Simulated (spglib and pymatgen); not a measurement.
```cif
data_Bi4Pb12Pt4
_chemical_formula_sum 'Bi4 Pt4 Pb12'
_space_group_name_H-M_alt 'P42/mnm'
_space_group_IT_number 136
_space_group_name_Hall '-P 4n 2n'
_cell_length_a 11.69623
_cell_length_b 11.69623
_cell_length_c 4.17759
_cell_angle_alpha 90.000
_cell_angle_beta 90.000
_cell_angle_gamma 90.000
loop_
_atom_site_label
_atom_site_type_symbol
_atom_site_symmetry_multiplicity
_atom_site_Wyckoff_symbol
_atom_site_fract_x
_atom_site_fract_y
_atom_site_fract_z
_atom_site_occupancy
Bi1 Bi 4 g 0.29393 0.29393 0.50000 1
Pt1 Pt 4 f 0.41316 0.41316 0.00000 1
Pb1 Pb 8 i 0.17033 0.49727 0.00000 1
Pb2 Pb 4 f 0.10263 0.10263 0.00000 1
```

### Question
Decompose the zone-centre vibrations into irreducible representations and say which are IR or Raman active.

### Answer
Point group 4/mmm, 20 atoms in the primitive cell, 60 modes. Γ = 5A1g + 5A2g + 5B1g + 5B2g + 5Eg + A1u + 4A2u + 4B1u + B2u + 10Eu. Acoustic: A2u + Eu. IR active: 3A2u + 9Eu. Raman active: 5A1g + 5B1g + 5B2g + 5Eg. Silent: 5A2g + A1u + 4B1u + B2u. (Labels as in phonopy's character tables, standard setting.)

Structure: Materials Project mp-680530, relaxed with DFT. (spglib and pymatgen; tolerance 0.01 Å.)
